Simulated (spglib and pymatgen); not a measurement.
# Eu$_{2}$MgH$_{6}$: a form to analyse

```
CELL_PARAMETERS angstrom
      5.65984     0.00000     0.00000
     -2.82992     4.90157     0.00000
      0.00000     0.00000     4.21887
ATOMIC_POSITIONS crystal
  Eu 0.33333 0.66667 0.74080
  Eu 0.66667 0.33333 0.25920
  Mg 0.00000 0.00000 0.00000
  H  0.82131 0.17869 0.76040
  H  0.17869 0.82131 0.23960
  H  0.82131 0.64262 0.76040
  H  0.17869 0.35738 0.23960
  H  0.35738 0.17869 0.76040
  H  0.64262 0.82131 0.23960
```

Problem. Convert this structure to an XYZ file.

Solution. 
```xyz
9
Lattice="5.6598 0.0000 0.0000 -2.8299 4.9016 0.0000 0.0000 0.0000 4.2189" Properties=species:S:1:pos:R:3 pbc="T T T"
Eu     0.0000     3.2677     3.1253
Eu     2.8299     1.6339     1.0935
Mg     0.0000     0.0000     0.0000
H      4.1428     0.8759     3.2080
H     -1.3129     4.0257     1.0108
H      2.8299     3.1498     3.2080
H      0.0000     1.7517     1.0108
H      1.5170     0.8759     3.2080
H      1.3129     4.0257     1.0108
```

The structure is the DFT-relaxed one (GGA, GGA+U or r2SCAN) of Materials Project entry mp-644292. By spglib and pymatgen, symprec 0.01 Å.
